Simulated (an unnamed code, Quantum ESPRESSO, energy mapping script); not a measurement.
# VBr2O: exchange couplings from total energies

Aim: the exchange couplings of VBr2O from the energies of a few collinear orders, and the ordering temperature that they give.

Main program and level: Quantum ESPRESSO 7.5; PBE with U = 3.52 eV on V d, ortho-atomic projectors; plane waves, U on orthogonalised atomic orbitals unless named otherwise, collinear spin, no spin–orbit coupling.

## 1. The structure

The structure is triclinic, space group P-1 (No. 2). Conventional cell: a = 3.604 Å, b = 3.667 Å, c = 7.033 Å, α = 75.12°, β = 75.70°, γ = 89.98°. Nearest to V lie 2 O at 1.80 Å and 4 Br at 2.55 Å. Br has 2 V at 2.55 Å nearest. Nearest to O lie 2 V at 1.80 Å. Farther neighbours and most contacts between anions are not listed.

The cell comes from a database of computed structures, and need not be the one that the compound takes in experiment.

The U corrects the self-interaction that lets semilocal functionals spread d and f electrons too far. Its value here is typed, not computed. These runs use Quantum ESPRESSO.

## 2. Parallel start in cell A (8 atoms)

The parallel order is the zero of energy for this cell and mesh.

The potential files are PseudoDojo's for PBE; pw.x takes the functional from them.

File pw.in:

```
&control
  calculation = 'scf'
  prefix = 'pw'
  outdir = './tmp/'
  pseudo_dir = './pseudo/'
  verbosity = 'low'
/
&system
  ibrav = 0
  nat = 8
  ntyp = 3
  ecutwfc = 75.9998
  ecutrho = 303.999
  nbnd = 48
  occupations = 'smearing'
  smearing = 'fd'
  degauss = 0.00367493
  nspin = 2
  starting_magnetization(1) = 0.1538
/
&electrons
  conv_thr = 2.0e-08
  electron_maxstep = 120
  mixing_beta = 0.3
  mixing_mode = 'plain'
/
ATOMIC_SPECIES
  V 50.9415 V.upf
  Br 79.9040 Br.upf
  O 15.9990 O.upf
CELL_PARAMETERS angstrom
  -3.60296176 3.66722019 0.00000000
  3.60490368 3.66722019 0.00000000
  -1.73639396 1.86188095 -6.57120626
ATOMIC_POSITIONS crystal
  V 0.00000000 0.00000000 0.00000000
  V 0.50000000 0.50000000 0.00000000
  Br 0.88333268 0.75331010 0.73067338
  Br 0.38333269 0.25331011 0.73067338
  Br 0.61666732 0.74668990 0.26932662
  Br 0.11666731 0.24668989 0.26932662
  O 0.75000000 0.25000000 0.00000000
  O 0.25000000 0.75000000 0.00000000
K_POINTS automatic
  5 4 3 0 0 0
HUBBARD {ortho-atomic}
U V-3d 3.52
```

Run with:

```sh
> OMP_NUM_THREADS=1 mpirun -n 4 pw.x -nk 4 -in pw.in > pw.out
```

What it wrote:

```text
Program PWSCF v.7.5 starts
[...]
Message from routine set_cutoff:
     ecutrho < 4*ecutwfc, are you sure?
[...]
unit-cell volume          =    1172.1558 (a.u.)^3
     number of atoms/cell      =            8
[...]
number of electrons       =        66.00
     number of Kohn-Sham states=           48
     kinetic-energy cutoff     =      75.9998  Ry
     charge density cutoff     =     303.9990  Ry
     scf convergence threshold =      2.0E-08
[...]
Exchange-correlation= PBE
[...]
Hubbard projectors: ortho-atomic
     Hubbard parameters of DFT+U (Dudarev formulation) in eV:
[...]
atomic species   magnetization
[...]
2 Sym. Ops., with inversion, found
[...]
number of k points=    31  Fermi-Dirac smearing, width (Ry)=  0.0037
[...]
Number of occupied Hubbard levels =    6.0000
     Atomic wfc used for Hubbard projectors are orthogonalized
[...]
iteration #  1     ecut=    76.00 Ry     beta= 0.30
[...]
Number of occupied Hubbard levels =    5.3636
     total energy              =    -486.80480847 Ry
     estimated scf accuracy    <       1.85652049 Ry
     total magnetization       =     2.00 Bohr mag/cell
     absolute magnetization    =     4.03 Bohr mag/cell
     iteration #  2     ecut=    76.00 Ry     beta= 0.30
[...]
total energy              =    -487.16063768 Ry
     estimated scf accuracy    <       0.60510241 Ry
     total magnetization       =     2.11 Bohr mag/cell
     absolute magnetization    =     5.18 Bohr mag/cell
     iteration #  3     ecut=    76.00 Ry     beta= 0.30
[...]
total energy              =    -487.26837271 Ry
     estimated scf accuracy    <       0.23410537 Ry
     total magnetization       =     2.00 Bohr mag/cell
     absolute magnetization    =     3.79 Bohr mag/cell
     iteration #  4     ecut=    76.00 Ry     beta= 0.30
[...]
total energy              =    -487.30152462 Ry
     estimated scf accuracy    <       0.05976836 Ry
     total magnetization       =     2.00 Bohr mag/cell
     absolute magnetization    =     4.12 Bohr mag/cell
     iteration #  5     ecut=    76.00 Ry     beta= 0.30
[...]
total energy              =    -487.30210511 Ry
     estimated scf accuracy    <       0.06339592 Ry
     total magnetization       =     2.01 Bohr mag/cell
     absolute magnetization    =     4.33 Bohr mag/cell
     iteration #  6     ecut=    76.00 Ry     beta= 0.30
[...]
total energy              =    -487.31123848 Ry
     estimated scf accuracy    <       0.00426080 Ry
     total magnetization       =     2.00 Bohr mag/cell
     absolute magnetization    =     3.91 Bohr mag/cell
     iteration #  7     ecut=    76.00 Ry     beta= 0.30
[...]
total energy              =    -487.31199765 Ry
     estimated scf accuracy    <       0.00108278 Ry
     total magnetization       =     2.00 Bohr mag/cell
     absolute magnetization    =     3.86 Bohr mag/cell
     iteration #  8     ecut=    76.00 Ry     beta= 0.30
[...]
total energy              =    -487.31210099 Ry
     estimated scf accuracy    <       0.00179455 Ry
     total magnetization       =     2.00 Bohr mag/cell
     absolute magnetization    =     3.73 Bohr mag/cell
     iteration #  9     ecut=    76.00 Ry     beta= 0.30
[...]
total energy              =    -487.31233835 Ry
     estimated scf accuracy    <       0.00017638 Ry
     total magnetization       =     2.00 Bohr mag/cell
     absolute magnetization    =     3.69 Bohr mag/cell
     iteration # 10     ecut=    76.00 Ry     beta= 0.30
[...]
total energy              =    -487.31240781 Ry
     estimated scf accuracy    <       0.00007486 Ry
     total magnetization       =     2.00 Bohr mag/cell
     absolute magnetization    =     3.65 Bohr mag/cell
     iteration # 11     ecut=    76.00 Ry     beta= 0.30
[...]
total energy              =    -487.31251640 Ry
     estimated scf accuracy    <       0.00010671 Ry
     total magnetization       =     2.00 Bohr mag/cell
     absolute magnetization    =     3.54 Bohr mag/cell
     iteration # 12     ecut=    76.00 Ry     beta= 0.30
[...]
total energy              =    -487.31256855 Ry
     estimated scf accuracy    <       0.00000499 Ry
     total magnetization       =     2.00 Bohr mag/cell
     absolute magnetization    =     3.48 Bohr mag/cell
     iteration # 13     ecut=    76.00 Ry     beta= 0.30
[...]
total energy              =    -487.31258039 Ry
     estimated scf accuracy    <       0.00000297 Ry
     total magnetization       =     2.00 Bohr mag/cell
     absolute magnetization    =     3.45 Bohr mag/cell
     iteration # 14     ecut=    76.00 Ry     beta= 0.30
[...]
total energy              =    -487.31258575 Ry
[...]
0.266  0.000  0.000  0.531 -0.000
[...]
SPIN  2
     eigenvalues:
[...]
eigenvectors (columns):
[...]
occupation matrix ns (before diag.):
[...]
------------------------ ATOM    2 ------------------------
     Tr[ns(  2)] (up, down, total) =   2.34689  0.98832  3.33521
     Atomic magnetic moment for atom   2 =   1.35857
     SPIN  1
     eigenvalues:
[...]
eigenvectors (columns):
[...]
occupation matrix ns (before diag.):
[...]
SPIN  2
     eigenvalues:
[...]
eigenvectors (columns):
[...]
occupation matrix ns (before diag.):
       0.110 -0.000 -0.000 -0.112  0.000
      -0.000  0.176  0.000 -0.000 -0.000
      -0.000  0.000  0.273  0.000  0.000
      -0.112 -0.000  0.000  0.249  0.000
       0.000 -0.000  0.000  0.000  0.179
     Number of occupied Hubbard levels =    6.6704
 ------ SPIN UP ------------
          k = 0.0000 0.0000 0.0000 ( 13119 PWs)   bands (ev):
   -61.1800 -61.1774 -35.1987 -35.1393 -34.9254 -34.9221 -34.9155 -34.9098
   -13.2747 -12.1441  -9.7772  -9.3548  -9.1388  -9.0317  -1.7719  -0.2009
    -0.1164   0.3937   0.8708   1.5879   1.6584   1.9094   1.9957   2.0040
     2.0369   2.3504   2.3589   2.5658   2.6584   3.3813   3.4497   4.0066
     4.0471   4.4748   4.8960   5.6342   6.6926   6.9208   7.1357   7.2546
     7.3209   8.6706  10.9004  11.4193  12.0084  12.9659  13.6335  13.6683
          k = 0.0000 0.0000-0.2608 ( 13122 PWs)   bands (ev):
   -61.1800 -61.1775 -35.1987 -35.1393 -34.9254 -34.9221 -34.9155 -34.9098
   -13.2734 -12.1441  -9.6841  -9.4683  -9.1390  -9.0315  -1.7719  -0.1141
     0.1294   0.3867   0.8704   1.6072   1.6479   1.8312   1.9365   2.0052
     2.0072   2.3582   2.5154   2.5229   2.6834   3.2854   3.3930   3.5509
[...]
k = 0.1783 0.1752 0.0025 ( 13137 PWs)   bands (ev):
[...]
k = 0.1783 0.1752-0.2583 ( 13131 PWs)   bands (ev):
[...]
k = 0.1783 0.1752 0.2633 ( 13120 PWs)   bands (ev):
[...]
k =-0.3566-0.3504-0.0050 ( 13128 PWs)   bands (ev):
[...]
k =-0.3566-0.3504-0.2658 ( 13111 PWs)   bands (ev):
[...]
k =-0.1426 0.1402 0.0774 ( 13136 PWs)   bands (ev):
[...]
k =-0.1426 0.1402-0.1834 ( 13108 PWs)   bands (ev):
[...]
k =-0.1426 0.1402 0.3382 ( 13124 PWs)   bands (ev):
[...]
k = 0.0357 0.3154 0.0799 ( 13119 PWs)   bands (ev):
[...]
[... cut ...]
[...]
k =-0.3566-0.3504-0.0050 ( 13128 PWs)   bands (ev):
[...]
k =-0.3566-0.3504-0.2658 ( 13111 PWs)   bands (ev):
[...]
k =-0.1426 0.1402 0.0774 ( 13136 PWs)   bands (ev):
[...]
k =-0.1426 0.1402-0.1834 ( 13108 PWs)   bands (ev):
[...]
k =-0.1426 0.1402 0.3382 ( 13124 PWs)   bands (ev):
[...]
k = 0.0357 0.3154 0.0799 ( 13119 PWs)   bands (ev):
[...]
k = 0.0357 0.3154-0.1808 ( 13108 PWs)   bands (ev):
[...]
k = 0.0357 0.3154 0.3407 ( 13106 PWs)   bands (ev):
[...]
k =-0.4993-0.2101 0.0724 ( 13116 PWs)   bands (ev):
[...]
k =-0.4993-0.2101-0.1884 ( 13095 PWs)   bands (ev):
[...]
k =-0.4993-0.2101 0.3332 ( 13099 PWs)   bands (ev):
[...]
k =-0.3210-0.0350 0.0749 ( 13132 PWs)   bands (ev):
[...]
k =-0.3210-0.0350-0.1859 ( 13127 PWs)   bands (ev):
[...]
k =-0.3210-0.0350 0.3357 ( 13143 PWs)   bands (ev):
[...]
k =-0.2853 0.2805 0.1549 ( 13121 PWs)   bands (ev):
[...]
k =-0.2853 0.2805-0.1059 ( 13104 PWs)   bands (ev):
[...]
k =-0.2853 0.2805 0.4156 ( 13127 PWs)   bands (ev):
[...]
k =-0.1070 0.4556 0.1574 ( 13100 PWs)   bands (ev):
[...]
k =-0.1070 0.4556-0.1034 ( 13116 PWs)   bands (ev):
[...]
k =-0.1070 0.4556 0.4182 ( 13108 PWs)   bands (ev):
[...]
k =-0.6419-0.0699 0.1498 ( 13075 PWs)   bands (ev):
[...]
k =-0.6419-0.0699-0.1110 ( 13083 PWs)   bands (ev):
[...]
k =-0.6419-0.0699 0.4106 ( 13094 PWs)   bands (ev):
[...]
k =-0.4636 0.1053 0.1523 ( 13112 PWs)   bands (ev):
[...]
k =-0.4636 0.1053-0.1085 ( 13102 PWs)   bands (ev):
[...]
k =-0.4636 0.1053 0.4131 ( 13112 PWs)   bands (ev):
[...]
-13.1609 -12.7879  -9.5583  -9.4471  -9.3699  -9.2598  -0.8148   0.4611
     0.6047   0.6545   0.6987   0.8993   1.1856   1.4793   2.1843   2.2419
     2.4802   2.4964   2.6216   2.6251   3.1916   3.7822   3.8306   4.0743
     6.9461   7.0190   7.4942   7.6393   7.8390   7.8896   7.9082   8.0442
     8.7075   9.5969  12.4835  12.5433  12.6719  13.6752  13.9110  13.9723
     the Fermi energy is     4.6694 ev
!    total energy              =    -487.31258639 Ry
     estimated scf accuracy    <       0.00000001 Ry
     smearing contrib. (-TS)   =      -0.00004151 Ry
     internal energy E=F+TS    =    -487.31254488 Ry
     The total energy is F=E-TS. E is the sum of the following terms:
     one-electron contribution =    -343.85943191 Ry
     hartree contribution      =     192.85332435 Ry
     xc contribution           =    -103.70398402 Ry
     ewald contribution        =    -233.02903831 Ry
     Hubbard energy            =       0.42658500 Ry
     total magnetization       =     2.00 Bohr mag/cell
     absolute magnetization    =     3.43 Bohr mag/cell
     convergence has been achieved in  17 iterations
=------------------------------------------------------------------------------=
   JOB DONE.
=------------------------------------------------------------------------------=
```

Elapsed: 5.2 min, on 4 MPI ranks of Arm Neoverse V1, shared host; peak memory 1.5 GiB; 21 min of CPU time.

Spin moment in the sphere by atom:

| atom | spin moment in the sphere (μB) |
| --- | --- |
| V1 | 0.925 |
| V2 | 0.925 |
| Br3 | -0.064 |
| Br4 | -0.064 |
| Br5 | -0.064 |
| Br6 | -0.064 |
| O7 | -0.163 |
| O8 | -0.163 |

The run ends ferromagnetic.

## 3. Run 2 (compensated +−; cell A, 8 atoms)

This order reverses 2 of the 2 neighbours at 3.60 Å and 2 of the 2 neighbours at 3.67 Å, counted for an average magnetic atom.

Changes to pw.in since step 2:

```diff
@@ -10,6 +10,6 @@
   nat = 8
-  ntyp = 3
+  ntyp = 4
   ecutwfc = 75.9998
   ecutrho = 303.999
-  nbnd = 48
+  nbnd = 46
   occupations = 'smearing'
@@ -19,2 +19,3 @@
   starting_magnetization(1) = 0.1538
+  starting_magnetization(2) = -0.1538
 /
@@ -27,3 +28,4 @@
 ATOMIC_SPECIES
-  V 50.9415 V.upf
+  V1 50.9415 V.upf
+  V2 50.9415 V.upf
   Br 79.9040 Br.upf
@@ -35,4 +37,4 @@
 ATOMIC_POSITIONS crystal
-  V 0.00000000 0.00000000 0.00000000
-  V 0.50000000 0.50000000 0.00000000
+  V1 0.00000000 0.00000000 0.00000000
+  V2 0.50000000 0.50000000 0.00000000
   Br 0.88333268 0.75331010 0.73067338
@@ -46,2 +48,3 @@
 HUBBARD {ortho-atomic}
-U V-3d 3.52
+U V1-3d 3.52
+U V2-3d 3.52
```

What it wrote:

```text
[banner, memory and clock lines left out]
Program PWSCF v.7.5 starts
[...]
Message from routine set_cutoff:
     ecutrho < 4*ecutwfc, are you sure?
[...]
unit-cell volume          =    1172.1558 (a.u.)^3
     number of atoms/cell      =            8
[...]
number of electrons       =        66.00
     number of Kohn-Sham states=           46
     kinetic-energy cutoff     =      75.9998  Ry
     charge density cutoff     =     303.9990  Ry
     scf convergence threshold =      2.0E-08
[...]
Exchange-correlation= PBE
[...]
Hubbard projectors: ortho-atomic
     Hubbard parameters of DFT+U (Dudarev formulation) in eV:
[...]
atomic species   magnetization
[...]
2 Sym. Ops., with inversion, found
[...]
number of k points=    31  Fermi-Dirac smearing, width (Ry)=  0.0037
[...]
Number of occupied Hubbard levels =    6.0000
     Atomic wfc used for Hubbard projectors are orthogonalized
[...]
iteration #  1     ecut=    76.00 Ry     beta= 0.30
[...]
Number of occupied Hubbard levels =    5.3792
     total energy              =    -486.86723781 Ry
     estimated scf accuracy    <       1.83103317 Ry
     total magnetization       =    -0.00 Bohr mag/cell
     absolute magnetization    =     3.43 Bohr mag/cell
     iteration #  2     ecut=    76.00 Ry     beta= 0.30
[...]
total energy              =    -487.23266143 Ry
     estimated scf accuracy    <       0.30001971 Ry
     total magnetization       =    -0.00 Bohr mag/cell
     absolute magnetization    =     3.62 Bohr mag/cell
     iteration #  3     ecut=    76.00 Ry     beta= 0.30
[...]
total energy              =    -487.28123436 Ry
     estimated scf accuracy    <       0.11695780 Ry
     total magnetization       =    -0.00 Bohr mag/cell
     absolute magnetization    =     3.14 Bohr mag/cell
[...]
total energy              =    -487.30994535 Ry
[...]
iteration # 13     ecut=    76.00 Ry     beta= 0.30
[...]
total energy              =    -487.30994591 Ry
     estimated scf accuracy    <       0.00000008 Ry
     total magnetization       =    -0.00 Bohr mag/cell
     absolute magnetization    =     2.66 Bohr mag/cell
     iteration # 14     ecut=    76.00 Ry     beta= 0.30
[...]
Magnetic moment per site  (integrated on atomic sphere of radius R)
     atom   1 (R=0.145)  charge=  9.1461  magn=  0.8396
[...]
k =-0.1426 0.1402 0.0774 ( 13136 PWs)   bands (ev):
[...]
k =-0.1426 0.1402-0.1834 ( 13108 PWs)   bands (ev):
[...]
k =-0.1426 0.1402 0.3382 ( 13124 PWs)   bands (ev):
[...]
k = 0.0357 0.3154-0.1808 ( 13108 PWs)   bands (ev):
[...]
[... cut ...]
[...]
k =-0.3566-0.3504-0.0050 ( 13128 PWs)   bands (ev):
[...]
k =-0.3566-0.3504-0.2658 ( 13111 PWs)   bands (ev):
[...]
k =-0.1426 0.1402 0.0774 ( 13136 PWs)   bands (ev):
[...]
k =-0.1426 0.1402-0.1834 ( 13108 PWs)   bands (ev):
[...]
k = 0.0357 0.3154 0.0799 ( 13119 PWs)   bands (ev):
[...]
k = 0.0357 0.3154-0.1808 ( 13108 PWs)   bands (ev):
[...]
k = 0.0357 0.3154 0.3407 ( 13106 PWs)   bands (ev):
[...]
k =-0.4993-0.2101 0.0724 ( 13116 PWs)   bands (ev):
[...]
k =-0.4993-0.2101-0.1884 ( 13095 PWs)   bands (ev):
[...]
k =-0.4993-0.2101 0.3332 ( 13099 PWs)   bands (ev):
[...]
k =-0.3210-0.0350 0.0749 ( 13132 PWs)   bands (ev):
[...]
k =-0.3210-0.0350-0.1859 ( 13127 PWs)   bands (ev):
[...]
k =-0.3210-0.0350 0.3357 ( 13143 PWs)   bands (ev):
[...]
k =-0.2853 0.2805-0.1059 ( 13104 PWs)   bands (ev):
[...]
k =-0.1070 0.4556-0.1034 ( 13116 PWs)   bands (ev):
[...]
k =-0.6419-0.0699 0.1498 ( 13075 PWs)   bands (ev):
[...]
k =-0.6419-0.0699-0.1110 ( 13083 PWs)   bands (ev):
[...]
k =-0.6419-0.0699 0.4106 ( 13094 PWs)   bands (ev):
[...]
k =-0.4636 0.1053 0.1523 ( 13112 PWs)   bands (ev):
[...]
k =-0.4636 0.1053-0.1085 ( 13102 PWs)   bands (ev):
[...]
8.1621   8.9133  12.5850  12.8632  13.1067  13.3826
          k =-0.4636 0.1053 0.4131 ( 13112 PWs)   bands (ev):
[...]
2.3849   2.4328   2.5904   2.6299   2.7224   3.3572   3.8425   3.8872
     4.1660   6.0979   6.1623   7.0725   7.4216   7.4422   7.5339   7.6634
     8.1963   9.2295  12.4213  12.4740  12.5681  13.6456
     the Fermi energy is     4.9351 ev
!    total energy              =    -487.30994594 Ry
     estimated scf accuracy    <       0.00000002 Ry
     smearing contrib. (-TS)   =      -0.00000038 Ry
     internal energy E=F+TS    =    -487.30994556 Ry
     The total energy is F=E-TS. E is the sum of the following terms:
     one-electron contribution =    -343.76008161 Ry
     hartree contribution      =     192.73367985 Ry
     xc contribution           =    -103.68323980 Ry
     ewald contribution        =    -233.02903831 Ry
     Hubbard energy            =       0.42873431 Ry
     total magnetization       =    -0.00 Bohr mag/cell
     absolute magnetization    =     2.66 Bohr mag/cell
     convergence has been achieved in  14 iterations
```

The job ended after 4.2 min (4 MPI ranks; peak memory 1.4 GiB).

Spin moment in the sphere by atom:

```
atom  spin moment in the sphere (μB)
  V1                           0.840
  V2                          -0.840
 Br3                           0.000
 Br4                           0.000
 Br5                           0.000
 Br6                           0.000
  O7                           0.000
  O8                           0.000
```

The run ends antiferromagnetic, 17.82 meV a magnetic atom above the parallel order of its cell, a difference that unlike orbital or electronic states can set, not exchange alone.

## 4. Order 3: parallel, cell B of 8 atoms

The parallel order again, as the reference for this cell.

This run holds the same structure in another cell (a 5.141 → 3.604 Å, b 5.142 → 7.047 Å, c 7.047 → 7.334 Å, α 89.1 → 105.3°, β 68.8 → 90.0°, γ 89.0 → 104.3°).

File pw.in:

```
&control
  calculation = 'scf'
  prefix = 'pw'
  outdir = './tmp/'
  pseudo_dir = './pseudo/'
  verbosity = 'low'
/
&system
  ibrav = 0
  nat = 8
  ntyp = 3
  ecutwfc = 75.9998
  ecutrho = 303.999
  nbnd = 48
  occupations = 'smearing'
  smearing = 'fd'
  degauss = 0.00367493
  nspin = 2
  starting_magnetization(1) = 0.1538
/
&electrons
  conv_thr = 2.0e-08
  electron_maxstep = 120
  mixing_beta = 0.3
  mixing_mode = 'plain'
/
ATOMIC_SPECIES
  V 50.9415 V.upf
  Br 79.9040 Br.upf
  O 15.9990 O.upf
CELL_PARAMETERS angstrom
  -3.60393272 0.00000000 0.00000000
  1.73639396 -1.86188095 6.57120626
  0.00194192 7.33444038 0.00000000
ATOMIC_POSITIONS crystal
  V 0.00000000 0.00000000 0.00000000
  V 0.00000000 0.00000000 0.50000000
  Br 0.13002258 0.26932662 0.31832140
  Br 0.13002258 0.26932662 0.81832140
  Br 0.86997742 0.73067338 0.68167860
  Br 0.86997742 0.73067338 0.18167860
  O 0.50000000 0.00000000 0.00000000
  O 0.50000000 0.00000000 0.50000000
K_POINTS automatic
  6 3 3 0 0 0
HUBBARD {ortho-atomic}
U V-3d 3.52
```

What it wrote:

```text
[banner, memory and clock lines left out]
Program PWSCF v.7.5 starts
[...]
Message from routine set_cutoff:
     ecutrho < 4*ecutwfc, are you sure?
[...]
unit-cell volume          =    1172.1558 (a.u.)^3
     number of atoms/cell      =            8
[...]
number of electrons       =        66.00
     number of Kohn-Sham states=           48
[...]
The total energy is F=E-TS. E is the sum of the following terms:
     one-electron contribution =    -343.86912200 Ry
     hartree contribution      =     192.86416713 Ry
     xc contribution           =    -103.70517155 Ry
     ewald contribution        =    -233.02903830 Ry
     Hubbard energy            =       0.42656433 Ry
     total magnetization       =     2.00 Bohr mag/cell
     absolute magnetization    =     3.45 Bohr mag/cell
     convergence has been achieved in  19 iterations
[key lines of the parts left out:]
!    total energy              =    -487.31273004 Ry
the Fermi energy is     4.6363 ev
```

It took 5 min on 4 MPI ranks; peak memory 1.4 GiB; 20 min of CPU time.

The run ends ferromagnetic. For each magnetic atom its energy differs from the parallel run of the first cell by -0.68 meV, an error that one common reference would have brought in.

(Part 1 of 2 ends here.)

[Logs and program files are shortened in this print: banners, set-up blocks, solver, clock and traceback lines can be left out without a mark of their own.]

[Logs are printed without paths, hosts, clocks, repeated set-up lines and the standing remarks that a program may print on its own settings, such as how far it seeks lower states.]

[Hosts, paths, dates, database ids (printed as entryN), source tags and the programs' standing remarks are cut or masked in the printed files.]

[Where a cell is said to come from a database of computed structures, the database is the Materials Project.]
